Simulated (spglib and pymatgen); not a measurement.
A powder of SmZnCuAs2 is trigonal.

Simulated powder pattern, Cu Kα, λ = 1.54184 Å (kinematic, ideal powder, no thermal factors, no anomalous dispersion; the 18 strongest lines at most, above 1 %, up to 2θ = 90°):

```json
[
 {"2θ (°)": "13.03", "I/Imax (%)": "5.7"},
 {"2θ (°)": "28.05", "I/Imax (%)": "100"},
 {"2θ (°)": "36.36", "I/Imax (%)": "80"},
 {"2θ (°)": "39.81", "I/Imax (%)": "12"},
 {"2θ (°)": "43.54", "I/Imax (%)": "72"},
 {"2θ (°)": "47.43", "I/Imax (%)": "28"},
 {"2θ (°)": "52.59", "I/Imax (%)": "17"},
 {"2θ (°)": "57.98", "I/Imax (%)": "20"},
 {"2θ (°)": "60.25", "I/Imax (%)": "5.1"},
 {"2θ (°)": "60.46", "I/Imax (%)": "20"},
 {"2θ (°)": "66.33", "I/Imax (%)": "10"},
 {"2θ (°)": "70.59", "I/Imax (%)": "14"},
 {"2θ (°)": "71.77", "I/Imax (%)": "5.3"},
 {"2θ (°)": "74.67", "I/Imax (%)": "10"},
 {"2θ (°)": "75.22", "I/Imax (%)": "18"},
 {"2θ (°)": "79.94", "I/Imax (%)": "11"},
 {"2θ (°)": "82.74", "I/Imax (%)": "11"},
 {"2θ (°)": "85.36", "I/Imax (%)": "3.1"}
]
```

Task: Assign Miller indices and find the cell.

Result: Centring P, a = 4.1574 Å, b = 4.1574 Å, c = 6.7930 Å, α = 90.00°, β = 90.00°, γ = 120.00°. Lines: 13.03° (0001), 28.05° (0 1 -1 1)+(1 0 -1 1), 36.36° (0 1 -1 2)+(1 0 -1 2), 39.81° (0003), 43.54° (1 1 -2 0), 47.43° (1 0 -1 3)+(0 1 -1 3), 52.59° (2 0 -2 1)+(0 2 -2 1), 57.98° (2 0 -2 2)+(0 2 -2 2), 60.25° (0 1 -1 4)+(1 0 -1 4), 60.46° (1 1 -2 3), 66.33° (0 2 -2 3)+(2 0 -2 3), 70.59° (1 2 -3 1)+(2 1 -3 1), 71.77° (1 1 -2 4), 74.67° (0 1 -1 5)+(1 0 -1 5), 75.22° (1 2 -3 2)+(2 1 -3 2), 79.94° (3 0 -3 0), 82.74° (2 1 -3 3)+(1 2 -3 3), 85.36° (1 1 -2 5). The structure behind the pattern has space group P3m1 (No. 156); the lines alone need not fix it.

Coordinates from mp-1218982 of the Materials Project (computed, not measured). By spglib and pymatgen, symprec 0.01 Å.
